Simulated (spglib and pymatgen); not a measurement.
Input:

```cif
data_Br6Zr2
_chemical_formula_sum 'Zr2 Br6'
_space_group_name_H-M_alt 'P 1'
_space_group_IT_number 1
_cell_length_a 6.95081
_cell_length_b 6.95081
_cell_length_c 6.22392
_cell_angle_alpha 90.000
_cell_angle_beta 90.000
_cell_angle_gamma 120.000
loop_
_space_group_symop_operation_xyz
  'x, y, z'
loop_
_atom_site_label
_atom_site_type_symbol
_atom_site_fract_x
_atom_site_fract_y
_atom_site_fract_z
_atom_site_occupancy
Zr1 Zr 0.00000 0.00000 0.50000 1
Zr2 Zr 0.00000 0.00000 0.00000 1
Br1 Br 0.68227 0.00000 0.75000 1
Br2 Br 0.31773 0.00000 0.25000 1
Br3 Br 0.68227 0.68227 0.25000 1
Br4 Br 0.31773 0.31773 0.75000 1
Br5 Br 0.00000 0.68227 0.75000 1
Br6 Br 0.00000 0.31773 0.25000 1
```

Q: Find the space group, the conventional cell and the occupied Wyckoff positions.

A: Hexagonal, point group 6/mmm, Pearson symbol hP8; the primitive cell holds 8 atoms. Sites, in one of the equivalent choices of origin:

Space group P6₃/mcm (No. 193); a = b = 6.9508 Å, c = 6.2239 Å, α = β = 90.00°, γ = 120.00°

| atom | site | symmetry | x | y | z |
|---|---|---|---|---|---|
| Zr | 2b | -3.m | 0.0000 | 0.0000 | 0.0000 |
| Br | 6g | m2m | 0.3177 | 0.3177 | 0.7500 |

The structure is the DFT-relaxed one (GGA, GGA+U or r2SCAN) of Materials Project entry mp-23247. (spglib and pymatgen; tolerance 0.01 Å.)
